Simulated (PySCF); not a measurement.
Gas-phase reaction: MoO₃ + H₂O₂ ⇌ MoO₂(OH)₂ + O

Method: PySCF energies plus ideal-gas RRHO corrections (1 bar). S°(298 K) at PBE0/def2-TZVP differs from the NASA 1993 table for MoO₃ (+7 J/mol/K), H₂O₂ (-8 J/mol/K); whether the harmonic model or the table's entry is off was not settled. † marks an energy on the PBE0/def2-TZVP geometry and frequencies; other levels use their own. MP2 and CCSD(T) freeze the core. Open shells (unrestricted): O (multiplicity 3, electronic degeneracy 9); the rest are closed-shell singlets. Spin-orbit splitting is ignored; it lowers the true energy and changes the entropy of O. B3LYP is the form with VWN-RPA correlation. Mo: scalar-relativistic def2 core potential, no spin-orbit coupling. No R ln 2 is added for the mirror-image form of H₂O₂, MoO₂(OH)₂. MP2 isn't extrapolated to the basis-set limit; its ΔH°(298 K) is -138.0 kJ in def2-SVP and -111.0 kJ in def2-TZVPP. CCSD(T) isn't extrapolated to the basis-set limit; its ΔH°(298 K) is -179.4 kJ in def2-SVP and -160.2 kJ in def2-TZVPP. The harmonic model lacks anharmonicity and excited electronic states, which grow with temperature; levels with a mode under 35 cm⁻¹ are left out. Strong static correlation: MoO₃. Internal rotation in H₂O₂ is treated as a harmonic vibration of one conformer, which makes the entropy rough. Warning, large T1 diagnostic: MoO₂(OH)₂, MoO₃ (CCSD(T)/def2-SVP†, CCSD(T)/def2-TZVPP†).

```tsv
level	ΔE electronic, kJ	ΔH°(298 K), kJ	ΔS°(298 K), J/K	ΔG°(1200 K), kJ
B3LYP/def2-TZVP†	-142	-147	-18	-142
BLYP/def2-TZVP†	-94	-100	-18	-94
CCSD(T)/def2-SVP†	-174	-179	-18	-174
CCSD(T)/def2-TZVPP†	-154	-160	-18	-155
M06-2X/def2-TZVP†	-163	-169	-18	-163
MP2/def2-SVP†	-132	-138	-18	-132
PBE/def2-SVP	-91	-96	-16	-92
PBE/def2-TZVP†	-82	-88	-18	-82
PBE0/def2-SVP†	-158	-163	-18	-158
PBE0/def2-TZVP	-148	-154	-18	-149
```
ΔH° is lowest at CCSD(T)/def2-SVP† and highest at PBE/def2-TZVP†. No reference value is set beside these.
